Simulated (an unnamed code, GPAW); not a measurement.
**butadiene-1,4-dithiol between two Ni chains: relaxation, then transmission at several levels**

How well does butadiene-1,4-dithiol between two Ni chains conduct once its atoms have relaxed, and how much do cheaper levels lose?

Method: unnamed-code plane waves; relaxation of the junction with the lead ends held; PAW set soft_1, in the first sound run; inputs show where later runs differ, in GPAW 26.7.0 and the unnamed code.

### Step 1. The starting structure

The cell holds 26 atoms: 16 Ni, 2 S, 4 H and 4 C. Its edges and angles: a = 11.020 Å, b = 9.000 Å, c = 40.782 Å, α = 90.0°, β = 90.0°, γ = 90.0°. Regions: left lead, 8 atoms (8 Ni); channel, 10 atoms (2 S, 4 H and 4 C); right lead, 8 atoms (8 Ni). Vacuum lies along a and b. The structure is stacked along c, and the current runs across the ab planes.

### Step 2. Relaxing the atoms

Transmission follows bond lengths closely, so the atoms between the held lead ends are relaxed first, from a slightly shaken start that lets symmetry break.

The input, input.yaml:

```yaml
crystal:
  lattice:
    - [11.0199874651, 0.0, 0.0]
    - [0.0, 9.0, 0.0]
    - [0.0, 0.0, 40.7821228596]
  atoms:
    - { symbol: Ni, position: [0.5, 0.5, 0.0264821918], spin: 1.0 }
    - { symbol: Ni, position: [0.5, 0.5, 0.0794465754], spin: 1.0 }
    - { symbol: Ni, position: [0.5, 0.5, 0.1324109591], spin: 1.0 }
    - { symbol: Ni, position: [0.5, 0.5, 0.1853753427], spin: 1.0 }
    - { symbol: Ni, position: [0.5, 0.5, 0.2383397263], spin: 1.0 }
    - { symbol: Ni, position: [0.5, 0.5, 0.2913041099], spin: 1.0 }
    - { symbol: Ni, position: [0.4947593466, 0.4899373492, 0.3451177356], spin: 1.0 }
    - { symbol: Ni, position: [0.504254402, 0.5044317246, 0.3969168619], spin: 1.0 }
    - { symbol: S, position: [0.3374486042, 0.4990275728, 0.4308795543] }
    - { symbol: H, position: [0.5645366415, 0.5001943454, 0.4662671803] }
    - { symbol: C, position: [0.3754021787, 0.5012477488, 0.4704759711] }
    - { symbol: C, position: [0.4855996668, 0.4985773935, 0.4814899943] }
    - { symbol: H, position: [0.2893495315, 0.5004947775, 0.487215482] }
    - { symbol: H, position: [0.7062092523, 0.4973317442, 0.5126063303] }
    - { symbol: C, position: [0.5166064939, 0.501273833, 0.5164568682] }
    - { symbol: C, position: [0.6227443422, 0.5071389292, 0.5286862532] }
    - { symbol: H, position: [0.4434161793, 0.4992078618, 0.5333863924] }
    - { symbol: S, position: [0.662363575, 0.4958881931, 0.5701615584] }
    - { symbol: Ni, position: [0.5044806613, 0.503004253, 0.605048247], spin: 1.0 }
    - { symbol: Ni, position: [0.5010095694, 0.5011609938, 0.6550674032], spin: 1.0 }
    - { symbol: Ni, position: [0.5, 0.5, 0.7086958901], spin: 1.0 }
    - { symbol: Ni, position: [0.5, 0.5, 0.7616602737], spin: 1.0 }
    - { symbol: Ni, position: [0.5, 0.5, 0.8146246573], spin: 1.0 }
    - { symbol: Ni, position: [0.5, 0.5, 0.8675890409], spin: 1.0 }
    - { symbol: Ni, position: [0.5, 0.5, 0.9205534246], spin: 1.0 }
    - { symbol: Ni, position: [0.5, 0.5, 0.9735178082], spin: 1.0 }
magnetization:
  spin_polarized: true
kpoints:
  mp_grid: { grid: [1, 1, 2] }
hamiltonian:
  xc: pbe
  pseudopotentials: { kind: paw, paw: { folder: soft_1 } }
scf:
  occupations: { method: fermi_dirac, width: 0.1 }
relax:
  f_tol: 0.03
  max_steps: 80
  constraints: [{ sites: [0, 1, 2, 3, 4, 5, 20, 21, 22, 23, 24, 25] }]
```

Launch:

```sh
dft run input.yaml --threads 4 --pin off --max-ram 8192MiB --backend cpu --events-out ev --progress --plain --runs-dir out
```

Numbers of over 12 decimals in the logs are rounded to 6 here.

What it wrote:

```text
Engine: dft, aarch64-unknown-linux-gnu
Pseudopotentials: kind: paw
Pseudopotential: Ni, paw, valence charge 18, recommended cutoff 420 eV (normal), soft_1/Ni.paw
Pseudopotential: S, paw, valence charge 6, recommended cutoff 420 eV (normal), soft_1/S.paw
Pseudopotential: H, paw, valence charge 1, recommended cutoff 420 eV (normal), soft_1/H.paw
Pseudopotential: C, paw, valence charge 4, recommended cutoff 420 eV (normal), soft_1/C.paw
Functional definition: PBE
  parameter kappa = 0.804
  parameter beta = 0.066725
  exchange = pbe_x(kappa = kappa, mu = beta*pi^2/3)
  correlation = pbe_c(beta = beta)
Crystal: 26 atoms, lattice volume = 4044.766 Å³
Basis set: ecut = 420 eV, 79011 PW (Γ), exchange–correlation on 150×128×576 points (8 copies of the dense FFT grid, shifted against one another)
Bands: 202, of which v1, the nominal top of the filled ones, is band 160 counted from 1 (159 counted from 0)
Symmetry: 1 space group operations
Space group: P1 (ITA 1), of the structure as read, at distance tolerance 1.6e-4 Å
Magnetic group: BNS 1.1 (UNI 1), of the structure as read, at distance tolerance 1.6e-4 Å
k-points: 2
Non-local potential: Ni, projectors of the file, l = 0: 3, l = 1: 2, l = 2: 3, l = 3: 1
Non-local potential: S, projectors of the file, l = 0: 2, l = 1: 2, l = 2: 1
Non-local potential: H, projectors of the file, l = 0: 2, l = 1: 1
Non-local potential: C, projectors of the file, l = 0: 2, l = 1: 2, l = 2: 1
PAW form: soft (Blöchl's): semilocal exchange-correlation on the pseudo side does not see the compensation charge
PAW one-centre angular grid: Ni, 590 points (default); XC on 64 Gauss nodes
PAW one-centre angular grid: S, 110 points (default); XC on 64 Gauss nodes
PAW one-centre angular grid: H, 110 points (default); XC on 64 Gauss nodes
PAW one-centre angular grid: C, 110 points (default); XC on 64 Gauss nodes
Initial density: superposition of atomic densities (neutral atoms: chi_scale 0, normalization atom)
Starting moments: Σ|m| = 16 μB on 16 of 26 sites
Initial wavefunctions: pseudopotential atomic-orbital guess
Functional: x = pbe(κ = 0.804, μ = 0.219515), c = pbe(β = 0.066725)
SCF iter   1: F=—  HF=-96248.354792 eV  |F-HF|=—  |Δ(HF+E_count)|=         —  Δρ=2.41e-2 (↑2.41e-2 ↓1.15e-2)  dr2=4.97e1  dr2_m=3.26e0  M=19.626 μB ∫|m|=19.760 μB  β_m=0.30  ethr=3.10e-3  ⟨swp⟩=7.2  Hψ=3683  notcnv=0  defer=61
Mixer restart at iter 1: flushing history
preconditioner: auto → LDOS  [metal: Δε(μ)=0.006 eV  Ē_g=5.081 eV  σ=0.100 eV  W_gap=0.01  n_scr=380 (ndim 8)  ℏωp=8.0 eV  f_vac=0.785  D(μ)=60.18/eV (n_scr^D=304)]
spin=Collinear: LDOS preconditioning applied to the charge; magnetization (m = ρ↑ − ρ↓) channel mixes plain (no charge-response kernel on spin).
SCF iter   2: F=—  HF=-96251.855807 eV  |F-HF|=—  |Δ(HF+E_count)|=    3.50e0  Δρ=1.24e-2 (↑1.24e-2 ↓7.96e-3)  dr2=1.22e1  dr2_m=2.10e0  M=20.156 μB ∫|m|=20.357 μB  β_m=0.45  ethr=3.10e-3  ⟨swp⟩=3.0  Hψ=1450  notcnv=0  defer=78
SCF iter   3: F=—  HF=-96259.561290 eV  |F-HF|=—  |Δ(HF+E_count)|=    7.71e0  Δρ=3.47e-3 (↑3.47e-3 ↓2.72e-3)  dr2=8.80e-1  dr2_m=1.69e-1  M=19.638 μB ∫|m|=20.115 μB  β_m=0.54  ethr=3.10e-3  ⟨swp⟩=3.2  Hψ=1395  notcnv=0  defer=74
SCF iter   4: F=—  HF=-96262.000448 eV  |F-HF|=—  |Δ(HF+E_count)|=    2.44e0  Δρ=1.52e-3 (↑1.50e-3 ↓1.52e-3)  dr2=1.72e-1  dr2_m=4.33e-2  M=19.064 μB ∫|m|=19.697 μB  β_m=0.62  ethr=2.75e-4  ⟨swp⟩=4.0  Hψ=1462  notcnv=0  defer=66
SCF iter   5: F=—  HF=-96262.252002 eV  |F-HF|=—  |Δ(HF+E_count)|=         —  Δρ=1.54e-3 (↑9.61e-4 ↓1.54e-3)  dr2=4.01e-2  dr2_m=5.17e-2  M=18.608 μB ∫|m|=19.256 μB  β_m=0.62  ethr=5.37e-5  ⟨swp⟩=2.0  Hψ=1282  notcnv=0  defer=66
SCF iter   6: F=—  HF=-96262.348465 eV  |F-HF|=—  |Δ(HF+E_count)|=   9.65e-2  Δρ=8.97e-4 (↑5.35e-4 ↓8.97e-4)  dr2=8.46e-3  dr2_m=1.73e-2  M=18.483 μB ∫|m|=19.144 μB  β_m=0.81  ethr=1.25e-5  ⟨swp⟩=2.0  Hψ=1270  notcnv=0  defer=66
SCF iter   7: F=—  HF=-96262.395191 eV  |F-HF|=—  |Δ(HF+E_count)|=   4.67e-2  Δρ=5.43e-4 (↑2.90e-4 ↓5.43e-4)  dr2=1.11e-2  dr2_m=3.56e-3  M=18.303 μB ∫|m|=18.989 μB  β_m=0.76  ethr=2.64e-6  ⟨swp⟩=2.0  Hψ=1441  notcnv=0  defer=66
SCF iter   8: F=—  HF=-96262.395486 eV  |F-HF|=—  |Δ(HF+E_count)|=   2.94e-4  Δρ=1.87e-4 (↑1.21e-4 ↓1.87e-4)  dr2=1.92e-3  dr2_m=2.89e-4  M=18.277 μB ∫|m|=18.967 μB  β_m=0.75  ethr=2.64e-6  ⟨swp⟩=2.0  Hψ=1464  notcnv=0  defer=66
SCF iter   9: F=—  HF=-96262.395634 eV  |F-HF|=—  |Δ(HF+E_count)|=   1.48e-4  Δρ=1.05e-4 (↑3.63e-5 ↓1.05e-4)  dr2=4.69e-4  dr2_m=7.51e-5  M=18.263 μB ∫|m|=18.956 μB  β_m=0.65  ethr=6.01e-7  ⟨swp⟩=2.0  Hψ=1437  notcnv=0  defer=66
SCF iter  10: F=—  HF=-96262.395723 eV  |F-HF|=—  |Δ(HF+E_count)|=   8.90e-5  Δρ=3.05e-5 (↑1.78e-5 ↓3.05e-5)  dr2=6.43e-5  dr2_m=1.08e-5  M=18.259 μB ∫|m|=18.953 μB  β_m=0.83  ethr=1.47e-7  ⟨swp⟩=2.0  Hψ=1299  notcnv=0  defer=66
SCF iter  11: F=—  HF=-96262.395790 eV  |F-HF|=—  |Δ(HF+E_count)|=   6.76e-5  Δρ=3.23e-5 (↑9.94e-6 ↓3.23e-5)  dr2=3.07e-5  dr2_m=8.05e-6  M=18.261 μB ∫|m|=18.956 μB  β_m=0.84  ethr=2.01e-8  ⟨swp⟩=3.0  Hψ=1412  notcnv=0  defer=66
SCF iter  12: F=—  HF=-96262.395803 eV  |F-HF|=—  |Δ(HF+E_count)|=   1.25e-5  Δρ=1.42e-5 (↑4.51e-6 ↓1.42e-5)  dr2=3.53e-6  dr2_m=2.02e-6  M=18.260 μB ∫|m|=18.956 μB  β_m=0.92  ethr=9.61e-9  ⟨swp⟩=2.0  Hψ=1230  notcnv=0  defer=66
SCF iter  13: F=—  HF=-96262.395809 eV  |F-HF|=—  |Δ(HF+E_count)|=   6.74e-6  Δρ=2.37e-5 (↑4.23e-6 ↓2.37e-5)  dr2=2.28e-5  dr2_m=4.18e-6  M=18.259 μB ∫|m|=18.956 μB  β_m=0.96  ethr=1.10e-9  ⟨swp⟩=2.0  Hψ=1491  notcnv=0  defer=66
SCF iter  14: F=—  HF=-96262.395816 eV  |F-HF|=—  |Δ(HF+E_count)|=   6.52e-6  Δρ=1.28e-5 (↑5.31e-6 ↓1.28e-5)  dr2=6.34e-6  dr2_m=8.61e-7  M=18.259 μB ∫|m|=18.956 μB  β_m=0.94  ethr=1.10e-9  ⟨swp⟩=3.0  Hψ=1662  notcnv=0  defer=66
SCF iter  15: F=-96262.395809 eV  HF=-96262.395819 eV  |F-HF|=9.93e-6  |Δ(HF+E_count)|=   3.43e-6  Δρ=1.48e-5 (↑4.52e-6 ↓1.48e-5)  dr2=1.14e-5  dr2_m=1.54e-6  M=18.258 μB ∫|m|=18.955 μB  ethr=1.10e-9  ⟨swp⟩=2.0  Hψ=2321  notcnv=0
SCF 1 converged in 15 iterations: F = -96262.395809 eV  dr2 = 1.14e-5
  greatest PAW one-centre occupation: 1.001 electrons in one spin orbital (limit 2), on the Ni atom at site 7 (counted from 0), in its partial waves of l = 1
relax step   1: F+E_penalty+E_count = -96262.39580949 eV  Δ(F+E_penalty+E_count) = +0.000e0 eV  max|allowed force component| = 6.143e0 eV/Å  Δτ_max = 0.0000 Å  (15 SCF iters, dr2 threshold 2.25e-5 eV, accepted)
Initial density: handed on by an earlier stage of this run
Starting moments: Σ|m| = 16 μB on 16 of 26 sites; this step starts from the density that it was given
[...]
SCF iter   8: F=—  HF=-96264.305980 eV  |F-HF|=—  |Δ(HF+E_count)|=   4.88e-7  Δρ=2.60e-6 (↑1.91e-6 ↓2.60e-6)  dr2=3.08e-7  dr2_m=5.79e-8  M=17.121 μB ∫|m|=18.100 μB  β_m=0.92  ethr=2.54e-10  ⟨swp⟩=2.0  Hψ=1458  notcnv=0  defer=62
SCF iter   9: F=—  HF=-96264.305980 eV  |F-HF|=—  |Δ(HF+E_count)|=   8.40e-8  Δρ=1.82e-6 (↑1.02e-6 ↓1.82e-6)  dr2=1.27e-7  dr2_m=2.62e-8  M=17.121 μB ∫|m|=18.100 μB  β_m=0.96  ethr=9.61e-11  ⟨swp⟩=2.0  Hψ=1464  notcnv=0  defer=62
SCF iter  10: F=—  HF=-96264.305980 eV  |F-HF|=—  |Δ(HF+E_count)|=   1.20e-7  Δρ=1.21e-6 (↑8.60e-7 ↓1.21e-6)  dr2=7.40e-8  dr2_m=1.46e-8  M=17.121 μB ∫|m|=18.100 μB  β_m=0.98  ethr=3.98e-11  ⟨swp⟩=2.2  Hψ=1422  notcnv=0  defer=62
SCF iter  11: F=—  HF=-96264.305980 eV  |F-HF|=—  |Δ(HF+E_count)|=   4.32e-8  Δρ=1.09e-6 (↑5.56e-7 ↓1.09e-6)  dr2=3.86e-8  dr2_m=9.43e-9  M=17.121 μB ∫|m|=18.100 μB  β_m=0.99  ethr=2.31e-11  ⟨swp⟩=2.0  Hψ=1465  notcnv=0  defer=62
SCF iter  12: F=—  HF=-96264.305980 eV  |F-HF|=—  |Δ(HF+E_count)|=   4.75e-8  Δρ=9.18e-7 (↑4.35e-7 ↓9.18e-7)  dr2=3.15e-8  dr2_m=6.60e-9  M=17.121 μB ∫|m|=18.100 μB  β_m=1.00  ethr=1.21e-11  ⟨swp⟩=2.0  Hψ=1470  notcnv=0  defer=62
SCF iter  13: F=—  HF=-96264.305980 eV  |F-HF|=—  |Δ(HF+E_count)|=   4.69e-8  Δρ=7.94e-7 (↑4.71e-7 ↓7.94e-7)  dr2=2.17e-8  dr2_m=6.34e-9  M=17.121 μB ∫|m|=18.100 μB  β_m=1.00  ethr=9.86e-12  ⟨swp⟩=2.2  Hψ=1471  notcnv=0  defer=62
SCF iter  14: F=—  HF=-96264.305980 eV  |F-HF|=—  |Δ(HF+E_count)|=   3.99e-8  Δρ=7.85e-7 (↑4.05e-7 ↓7.85e-7)  dr2=1.99e-8  dr2_m=4.62e-9  M=17.121 μB ∫|m|=18.100 μB  β_m=1.00  ethr=6.78e-12  ⟨swp⟩=2.0  Hψ=1481  notcnv=0  defer=62
SCF iter  15: F=—  HF=-96264.305980 eV  |F-HF|=—  |Δ(HF+E_count)|=   3.42e-8  Δρ=1.73e-6 (↑3.42e-7 ↓1.73e-6)  dr2=1.76e-7  dr2_m=2.01e-8  M=17.121 μB ∫|m|=18.100 μB  β_m=1.00  ethr=6.23e-12  ⟨swp⟩=2.2  Hψ=1469  notcnv=0  defer=62
SCF iter  16: F=—  HF=-96264.305981 eV  |F-HF|=—  |Δ(HF+E_count)|=   5.36e-8  Δρ=1.45e-6 (↑2.57e-7 ↓1.45e-6)  dr2=1.28e-7  dr2_m=1.49e-8  M=17.121 μB ∫|m|=18.100 μB  β_m=1.00  ethr=6.23e-12  ⟨swp⟩=2.0  Hψ=1464  notcnv=0  defer=62
SCF iter  17: F=—  HF=-96264.305981 eV  |F-HF|=—  |Δ(HF+E_count)|=   1.82e-8  Δρ=1.46e-6 (↑2.32e-7 ↓1.46e-6)  dr2=1.53e-7  dr2_m=1.52e-8  M=17.121 μB ∫|m|=18.100 μB  β_m=1.00  ethr=6.23e-12  ⟨swp⟩=3.0  Hψ=1866  notcnv=0
SCF iter  18: F=-96264.305980 eV  HF=-96264.305981 eV  |F-HF|=7.71e-8  |Δ(HF+E_count)|=   3.72e-8  Δρ=1.19e-6 (↑2.20e-7 ↓1.19e-6)  dr2=9.26e-8  dr2_m=1.04e-8  M=17.121 μB ∫|m|=18.100 μB  ethr=6.23e-12  ⟨swp⟩=1.0  Hψ=2302  notcnv=0
SCF 17 converged in 18 iterations: F = -96264.305980 eV  dr2 = 9.26e-8
relax step  17: F+E_penalty+E_count = -96264.30598049 eV  Δ(F+E_penalty+E_count) = -1.669e-4 eV  max|allowed force component| = 2.168e-2 eV/Å  Δτ_max = 0.0517 Å  (18 SCF iters, accepted)
SCF converged after 18 iterations
Magnetization: 17.1212 μB (168.5606 up, 151.4394 down)
Absolute magnetization: 18.1057 μB (∫|ρ↑−ρ↓|, with the PAW one-centre terms)
Spin contamination: 0.2643 ħ² per cell (⟨S²⟩ above its minimum at these occupations)
Per-site moments (μB) at R_I (Å): [(1.092283, 0.891000), (1.088239, 0.891000), (1.094538, 0.891000), (1.073702, 0.891000), (1.102601, 0.891000), (1.052453, 0.891000), (1.005912, 0.909296), (0.733558, 0.862709), (0.014450, 0.708849), (-0.000111005, 0.451264), (-0.000855162, 0.452287), (0.00245871, 0.451264), (0.000841455, 0.452287), (0.00083111, 0.452268), (0.0025361, 0.451267), (-0.000924071, 0.452268), (-0.000112964, 0.451267), (0.014743, 0.708986), (0.731001, 0.862580), (1.007783, 0.911098), (1.053909, 0.891000), (1.102749, 0.891000), (1.073850, 0.891000), (1.094581, 0.891000), (1.088251, 0.891000), (1.092227, 0.891000)]
Free energy (F): -96264.305980 eV
Harris-Foulkes:  -96264.305981 eV  (|F-HF|=7.71e-8)
Internal energy: -96262.814352 eV  (E = F + TS)
E sigma→0 (E₀):  -96263.560166 eV
Entropy (-TS):   -1.491629 eV (-57.370 meV/atom)
Fermi energy:    -3.576253 eV
--- Per-component energies (eV) ---
  E_band       = -10947.882224
  E_kinetic    = 5999.449969
  E_local      = -149199.462071  (includes V_loc(G=0)·N_el)
  E_nonlocal   = -1603.611228
  E_hartree    = 73197.870207
  E_xc         = -2137.418507
  E_vxc        = -2675.413791  (∫ρ·V_xc dr)
  E_paw        = -28250.670603  (= ΣΔE_a)
  E_vpaw       = -9864.598683  (= ΣTr[D̂ρ^β])
  E_aug_tail   = 0.010511  (compensation charges beyond the density's cutoff)
  E_ewald      = 5731.017370
  E_smearing   = -1.491629  (= −TS)
  E_closure    = -0.000000  (closes the sum)
  Σ components = -96264.305980   (vs F -96264.305980, Δ=0.00e0)
--- Forces (eV/Å), atoms counted from 1 ---
  atom   1  Ni    -0.00010801     0.00037980     0.03890006
  atom   2  Ni    -0.00528137    -0.00379358    -0.01578851
  atom   3  Ni     0.00023008    -0.00031282    -0.04906281
  atom   4  Ni     0.01388399     0.01073331     0.08091353
  atom   5  Ni    -0.13574072    -0.10070491     0.08021465
  atom   6  Ni     0.14921273     0.10647012     0.57578359
  atom   7  Ni    -0.00192301    -0.00066881    -0.00208883
  atom   8  Ni     0.00498692     0.00066084    -0.00110816
  atom   9  S     -0.00402576     0.00341896     0.01044194
  atom  10  H     -0.00070761     0.00360746    -0.00130979
  atom  11  C      0.00217377    -0.02167882    -0.01324590
  atom  12  C     -0.00114016     0.00520948     0.01417819
  atom  13  H      0.00105684     0.01006337     0.00357529
  atom  14  H     -0.00172001     0.00987980    -0.00315335
  atom  15  C      0.00146813    -0.00199852    -0.01370059
  atom  16  C     -0.00376362    -0.01699652     0.01314626
  atom  17  H     -0.00070181     0.00510290     0.00186998
  atom  18  S      0.00321734     0.00390894    -0.01037820
  atom  19  Ni     0.00343749     0.00877545     0.01745777
  atom  20  Ni    -0.01739704    -0.01124564     0.00611640
  atom  21  Ni    -0.14316597    -0.08994681    -0.59702736
  atom  22  Ni     0.14584071     0.08369597    -0.08094780
  atom  23  Ni    -0.01503969    -0.00855803    -0.08020701
  atom  24  Ni    -0.00005380     0.00003762     0.04860616
  atom  25  Ni     0.00556871     0.00353938     0.01529831
  atom  26  Ni    -0.00025199     0.00056370    -0.03846165
  max |Σ_I F_I| component: 1.43e-4 eV/Å
--- Relaxed structure (17 steps of the walk, 16 accepted, 0 SCFs on fresh bases) ---
  F+E_penalty+E_count = -96264.30598049 eV   max|allowed force component| = 2.168e-2 eV/Å
  atoms:
    - { symbol: Ni, position: [0.5, 0.5, 0.0264821918] }
    - { symbol: Ni, position: [0.5, 0.5, 0.0794465754] }
    - { symbol: Ni, position: [0.5, 0.5, 0.1324109591] }
    - { symbol: Ni, position: [0.5, 0.5, 0.1853753427] }
    - { symbol: Ni, position: [0.5, 0.5, 0.238340] }
    - { symbol: Ni, position: [0.5, 0.5, 0.2913041099] }
    - { symbol: Ni, position: [0.407656, 0.417330, 0.335645] }
    - { symbol: Ni, position: [0.477559, 0.499601, 0.383114] }
    - { symbol: S, position: [0.362067, 0.523811, 0.423455] }
    - { symbol: H, position: [0.588672, 0.505604, 0.469494] }
    - { symbol: C, position: [0.394964, 0.503651, 0.464403] }
    - { symbol: C, position: [0.501763, 0.499932, 0.482397] }
    - { symbol: H, position: [0.310260, 0.496754, 0.478426] }
    - { symbol: H, position: [0.694880, 0.491432, 0.521229] }
    - { symbol: C, position: [0.503319, 0.490221, 0.517136] }
    - { symbol: C, position: [0.609965, 0.486021, 0.535188] }
    - { symbol: H, position: [0.416364, 0.484516, 0.530016] }
    - { symbol: S, position: [0.642045, 0.464580, 0.576159] }
    - { symbol: Ni, position: [0.526194, 0.492500, 0.616299] }
    - { symbol: Ni, position: [0.598760, 0.568690, 0.664072] }
    - { symbol: Ni, position: [0.5, 0.5, 0.7086958901] }
    - { symbol: Ni, position: [0.5, 0.5, 0.7616602737] }
    - { symbol: Ni, position: [0.5, 0.5, 0.8146246573] }
    - { symbol: Ni, position: [0.5, 0.5, 0.867589] }
    - { symbol: Ni, position: [0.5, 0.5, 0.9205534246] }
    - { symbol: Ni, position: [0.5, 0.5, 0.973518] }
```

It took 33 min on 4 threads of Arm Neoverse V1, shared host; peak memory 5.8 GiB; 2.1 h of CPU time.

Relaxation path:

```csv
step,energy less that of the first step (eV),largest force component (eV/Å)
1,0.0000,6.1431
2,-0.8828,2.3625
3,-1.2382,1.3767
4,-1.4628,0.3932
5,-1.5994,0.2773
6,-1.7193,0.1848
7,-1.8258,0.1579
8,-1.8883,0.0717
9,-1.9042,0.0406
10,-1.9036,0.0653
11,-1.9056,0.0145
12,-1.9067,0.0463
13,-1.9078,0.0520
14,-1.9086,0.0440
15,-1.9096,0.0305
16,-1.9100,0.0275
17,-1.9102,0.0217
```

Relaxation step 10 was tried and not accepted.

The atoms that moved most (Å):

```csv
atom,dx,dy,dz,length
Ni20,1.077,0.608,0.367,1.290
Ni7,-0.960,-0.653,-0.386,1.224
Ni8,-0.294,-0.043,-0.563,0.637
Ni19,0.239,-0.095,0.459,0.526
S9,0.271,0.223,-0.303,0.464
S18,-0.224,-0.282,0.245,0.435
H13,0.230,-0.034,-0.358,0.427
H14,-0.125,-0.053,0.352,0.377
```

The relaxed structure:

```cif
data_structure
_symmetry_space_group_name_H-M 'P 1'
_symmetry_Int_Tables_number 1
_cell_length_a 11.0200
_cell_length_b 9.0000
_cell_length_c 40.7821
_cell_angle_alpha 90.000
_cell_angle_beta 90.000
_cell_angle_gamma 90.000
_cell_volume 4044.77
loop_
_atom_site_label
_atom_site_type_symbol
_atom_site_fract_x
_atom_site_fract_y
_atom_site_fract_z
_atom_site_occupancy
Ni1 Ni 0.50000 0.50000 0.02648 1
Ni2 Ni 0.50000 0.50000 0.07945 1
Ni3 Ni 0.50000 0.50000 0.13241 1
Ni4 Ni 0.50000 0.50000 0.18538 1
Ni5 Ni 0.50000 0.50000 0.23834 1
Ni6 Ni 0.50000 0.50000 0.29130 1
Ni7 Ni 0.40766 0.41733 0.33565 1
Ni8 Ni 0.47756 0.49960 0.38311 1
S9 S 0.36207 0.52381 0.42346 1
H10 H 0.58867 0.50560 0.46949 1
C11 C 0.39496 0.50365 0.46440 1
C12 C 0.50176 0.49993 0.48240 1
H13 H 0.31026 0.49675 0.47843 1
H14 H 0.69488 0.49143 0.52123 1
C15 C 0.50332 0.49022 0.51714 1
C16 C 0.60997 0.48602 0.53519 1
H17 H 0.41636 0.48452 0.53002 1
S18 S 0.64204 0.46458 0.57616 1
Ni19 Ni 0.52619 0.49250 0.61630 1
Ni20 Ni 0.59876 0.56869 0.66407 1
Ni21 Ni 0.50000 0.50000 0.70870 1
Ni22 Ni 0.50000 0.50000 0.76166 1
Ni23 Ni 0.50000 0.50000 0.81462 1
Ni24 Ni 0.50000 0.50000 0.86759 1
Ni25 Ni 0.50000 0.50000 0.92055 1
Ni26 Ni 0.50000 0.50000 0.97352 1
```

Numbers from this step:

```yaml
free_energy: -96264.3060 eV
smearing_term_ts: 1.492 eV
magnetization: 17.12 μB
absolute_magnetization: 18.11 μB
symmetry_operations: 1
```

Site moment by element, in μB:

```csv
element,atoms,mean,spread (r.m.s.),least,largest
Ni,16,1.03,0.12,0.73,1.10
S,2,0.01,0.00,0.01,0.01
H,4,0.00,0.00,0.00,0.00
C,4,0.00,0.00,0.00,0.00
```

The atoms farthest from the mean of their element:

```csv
atom,"x, y, z (Å)",site moment (μB)
Ni19,"5.80, 4.43, 25.13",0.73
Ni8,"5.26, 4.50, 15.62",0.73
Ni22,"5.51, 4.50, 31.06",1.10
Ni5,"5.51, 4.50, 9.72",1.10
Ni24,"5.51, 4.50, 35.38",1.09
Ni3,"5.51, 4.50, 5.40",1.09
Ni1,"5.51, 4.50, 1.08",1.09
Ni26,"5.51, 4.50, 39.70",1.09
```

The relaxation lowered the energy of the cell by 1.91 eV.

[end of part 1 of 4]

[Logs are printed without paths, hosts, clocks, repeated set-up lines and the standing remarks that a program may print on its own settings, such as how far it seeks lower states.]

[Hosts, paths, dates, database ids (printed as entryN), source tags and the programs' standing remarks are cut or masked in the printed files.]
